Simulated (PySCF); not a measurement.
Gas-phase reaction: 2 Se(CH3)2 + 3 C = CSe2 + 3 C2H4

Computed with PySCF (xtb for GFN2) and rigid-rotor harmonic-oscillator thermochemistry at 1 bar. † marks an energy on the PBE0/def2-TZVP geometry and frequencies; other levels use their own. CCSD(T) freezes the core. Open shells (unrestricted): C (multiplicity 3); the rest are closed-shell singlets. GFN2 has no spin-polarisation term. Spin-orbit splitting is ignored; it lowers the true energy and changes the entropy of C. Se: all electrons, no relativistic terms. CCSD(T) isn't extrapolated to the basis-set limit.

GFN2-xTB gives ΔH°(298 K) = -2344 kJ.

**Question.** What do PBE0/def2-SVP†, CCSD(T)/def2-TZVPP†, PBE/def2-TZVP† give?

**Answer.** PBE0/def2-SVP†: -1800 kJ; CCSD(T)/def2-TZVPP†: -1687 kJ; PBE/def2-TZVP†: -1876 kJ. For scale, ΔH°(298 K) is -2344 kJ at this level, -1728 kJ at ωB97M-V/def2-TZVP†, and runs from -2344 to -1160 kJ over the 20 levels computed († marks an energy on the PBE0/def2-TZVP geometry).
